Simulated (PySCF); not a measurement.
Gas-phase reaction: AlH₂Cl + Cl₂ ⇌ AlHCl₂ + HCl

Method: PySCF energies plus ideal-gas RRHO corrections (1 bar). † marks an energy on the PBE0/def2-TZVP geometry and frequencies; other levels use their own. 6-31G* has spherical d functions here. All species are closed-shell singlets. AlH₂Cl, AlHCl₂: computed as isolated molecules; such fragments, hydroxides, amides, oligomers or adducts are transient or little studied in the gas.

ωB97X-V/def2-TZVP† gives ΔH°(298 K) = -328 kJ.

### Question
What do PBE0/def2-SVP†, LDA/def2-TZVP†, HF/6-31G* give?

### Answer
PBE0/def2-SVP†: -345 kJ; LDA/def2-TZVP†: -318 kJ; HF/6-31G*: -350 kJ. For scale, ΔH°(298 K) is -328 kJ at this level, -328 kJ at ωB97M-V/def2-TZVP†, and runs from -368 to -226 kJ over the 20 levels computed.
